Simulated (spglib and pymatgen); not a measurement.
Simulated powder pattern, Co Kα, λ = 1.79026 Å (kinematic, ideal powder, no thermal factors, no anomalous dispersion; the 14 strongest lines at most, above 1 %, up to 2θ = 90°):

```json
[
 {"2θ (°)": "27.90", "I/Imax (%)": "31"},
 {"2θ (°)": "38.51", "I/Imax (%)": "100"},
 {"2θ (°)": "41.17", "I/Imax (%)": "76"},
 {"2θ (°)": "45.90", "I/Imax (%)": "2.3"},
 {"2θ (°)": "47.41", "I/Imax (%)": "19"},
 {"2θ (°)": "57.64", "I/Imax (%)": "39"},
 {"2θ (°)": "63.34", "I/Imax (%)": "49"},
 {"2θ (°)": "67.09", "I/Imax (%)": "2.6"},
 {"2θ (°)": "67.85", "I/Imax (%)": "8.3"},
 {"2θ (°)": "73.26", "I/Imax (%)": "33"},
 {"2θ (°)": "75.03", "I/Imax (%)": "33"},
 {"2θ (°)": "82.54", "I/Imax (%)": "3.2"},
 {"2θ (°)": "85.82", "I/Imax (%)": "13"},
 {"2θ (°)": "89.37", "I/Imax (%)": "8.9"}
]
```

### Question
Pick the candidate that matches the pattern.
(A) SnO, P4/nmm, origin choice 1 (No. 129), a = b = 3.8137 Å, c = 4.8869 Å, α = β = γ = 90.00°
(B) FeS2, Pnnm (No. 58), a = 4.4256 Å, b = 5.3965 Å, c = 3.3777 Å, α = β = γ = 90.00°
(C) FeGe2, I4/mcm (No. 140), a = b = 5.9191 Å, c = 4.9028 Å, α = β = γ = 90.00°
(D) Fe2O3, R-3c, hexagonal axes (No. 167), a = b = 5.0919 Å, c = 13.7743 Å, α = β = 90.00°, γ = 120.00°

### Answer
D, Fe2O3, R-3c, hexagonal axes (No. 167), a = b = 5.0919 Å, c = 13.7743 Å, α = β = 90.00°, γ = 120.00°

Other candidates: FeS2, DFT-relaxed, Materials Project mp-1522; SnO, DFT-relaxed, Materials Project mp-2097; FeGe2, DFT-relaxed, Materials Project mp-21117.

Structure: Materials Project mp-19770, relaxed with DFT. Worked out with spglib and pymatgen to 0.01 Å.
